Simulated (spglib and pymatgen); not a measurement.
## TlSbAu: one structure

Space group Pna2₁ (No. 33); a = 6.652 Å, b = 14.636 Å, c = 6.605 Å, α = β = γ = 90.00°

```csv
atom,site,symmetry,x,y,z
Tl,4a,1,0.1241,0.0329,0.3656
Tl,4a,1,0.0788,0.7952,0.0894
Sb,4a,1,0.1051,0.5725,0.3581
Sb,4a,1,0.1536,0.3194,0.1112
Au,4a,1,0.0367,0.3916,0.4763
Au,4a,1,0.0385,0.1422,0.0007
```

Q: List the strongest reflections for Cu Kα radiation (λ = 1.54184 Å).

A: Simulated powder pattern, Cu Kα, λ = 1.54184 Å (kinematic, ideal powder, no thermal factors, no anomalous dispersion; the 30 strongest lines at most, above 1 %, up to 2θ = 90°):

```
2θ (°)  I/Imax (%)          hkl
------  ----------  -----------
22.53           37        (121)
26.37           22        (131)
26.80           46        (200)
27.00           45        (002)
27.83           43        (140)
29.68           92        (022)
30.08           59        (201)
31.01           47        (141)
32.53           83        (221)
32.65           28        (122)
33.44           39        (150)
33.48           19        (051)
35.49           23        (132)
36.51           15        (240)
36.66           22        (042)
38.41           25        (202)
41.74          100        (161)
43.49           18  (152)+(311)
44.86           39        (321)
45.11           63        (123)
45.99           20        (242)
47.07           24        (331)
48.36           18        (162)
49.66           23        (203)
50.27           15        (143)
53.68           17  (172)+(351)
63.29           15        (362)
63.36           12        (144)
74.35           17        (125)
76.49           12        (344)
```

Coordinates from mp-542839 of the Materials Project (computed, not measured). (spglib and pymatgen; tolerance 0.01 Å.)
